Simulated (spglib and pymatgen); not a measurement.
Space group I4/mmm (No. 139); a = 3.805 Å, b = 3.805 Å, c = 9.490 Å, α = 90.00°, β = 90.00°, γ = 90.00°

```csv
atom,site,symmetry,x,y,z
Sc,2a,4/mmm,0.0000,0.0000,0.0000
Si,4e,4mm,0.0000,0.0000,0.3779
Ni,4d,-4m2,0.0000,0.5000,0.2500
```

Task: What layers does a cut along (101) meet, and what is the surface unit cell?

Result: Surface mesh 3.805 Å × 5.455 Å, angle 110.4°, area 19.45 Å². The stacking repeats (up to a lateral shift) every 3.532 Å. Layers (atoms within 0.1 Å grouped), per mesh:

```tsv
layer	height (Å)	atoms	gap to next (Å)
1	0.00	Sc	0.88
2	0.88	Ni	0.45
3	1.33	Si	0.86
4	2.20	Si	0.45
5	2.65	Ni	0.88
```

Coordinates from mp-3587 of the Materials Project (computed, not measured). (spglib and pymatgen; tolerance 0.01 Å.)
